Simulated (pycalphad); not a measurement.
Effect of Mg content in Al-Mg-Cr

CALPHAD calculation (pycalphad, COST 507 light-alloy database (1999)), 1 atm. The database dates from 1999; later assessments differ in places, in temperatures and in the compounds included. Not assessed as a whole: an extrapolation from subsystems, which can miss ternary compounds. Amounts are mole fractions of atoms.

Question: One of these alloys has its liquidus at 710 °C, its solidus at 608 °C, and holds fcc 0.99, AL13CR2 0.01 at 477 °C. Which?
A. Al-2.38Mg-0.25Cr (at.%)
B. Al-3.57Mg-0.25Cr (at.%)
C. Al-1.79Mg-0.25Cr (at.%)
D. Al-1.19Mg-0.25Cr (at.%)

Answer: B, Al-3.57Mg-0.25Cr (at.%). The others: Al-1.19Mg-0.25Cr (at.%), liquidus 696, solidus 644; Al-1.79Mg-0.25Cr (at.%), liquidus 700, solidus 635; Al-2.38Mg-0.25Cr (at.%), liquidus 703, solidus 626

Database names, with the compositions (at.%) that they take in these runs: AL13CR2: Al 87 Cr 13.
